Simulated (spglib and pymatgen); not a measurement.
```cif
data_N12Sr4Tc4
_chemical_formula_sum 'Sr4 Tc4 N12'
_space_group_name_H-M_alt 'C2221'
_space_group_IT_number 20
_space_group_name_Hall 'C 2c 2'
_cell_length_a 4.21746
_cell_length_b 12.70961
_cell_length_c 5.71964
_cell_angle_alpha 90.000
_cell_angle_beta 90.000
_cell_angle_gamma 90.000
loop_
_atom_site_label
_atom_site_type_symbol
_atom_site_symmetry_multiplicity
_atom_site_Wyckoff_symbol
_atom_site_fract_x
_atom_site_fract_y
_atom_site_fract_z
_atom_site_occupancy
Sr1 Sr 4 b 0.00000 0.63123 0.25000 1
Tc1 Tc 4 b 0.00000 0.09475 0.75000 1
N1 N 8 c 0.15055 0.30411 0.25435 1
N2 N 4 a 0.04415 0.00000 0.00000 1
```

Task: Describe the stacking of atomic layers parallel to (011) and the surface mesh of an ideal cut.

Result: Surface mesh 4.217 Å × 13.937 Å, angle 90.0°, area 58.78 Å². The stacking repeats (up to a lateral shift) every 2.608 Å. Layers (atoms within 0.1 Å grouped), per mesh:

```
layer  height (Å)  atoms  gap to next (Å)
-----  ----------  -----  ---------------
1            0.00     Tc             0.19
2            0.19     Sr             0.34
3            0.53     N2             0.28
4            0.81     N2             0.28
5            1.09     N2             0.34
6            1.43     Sr             0.19
7            1.62     Tc             0.99
```

Structure: Materials Project mp-989586, relaxed with DFT. By spglib and pymatgen, symprec 0.01 Å.
